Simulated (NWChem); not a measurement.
Cl/C=C\[SiH2]Cl (C2H4Cl2Si), optimised at PBE0/def2-SVP with NWChem:

| Property | Result |
|---|---|
| highest occupied level (eV) | -7.85 |
| orbital gap (eV) | 6.86 |
| dipole (D) | 1.74 |
| highest harmonic frequency (cm⁻¹) | 3224 |
| zero-point energy (kcal/mol) | 33.0 |

All stand in one matching conformer (torsions within 35°), which need not be the lowest.

### Question
One Cl atom is replaced by F, giving F[SiH2]/C=C\Cl (C$_{2}$H$_{4}$ClFSi), optimised at the same level. How do these values move?

### Answer
```tsv
quantity	new value	change
highest occupied level (eV)	-7.82	+0.03
orbital gap (eV)	6.90	+0.04
dipole (D)	1.66	-0.08
highest harmonic frequency (cm⁻¹)	3225	+1
zero-point energy (kcal/mol)	33.7	+0.7
```
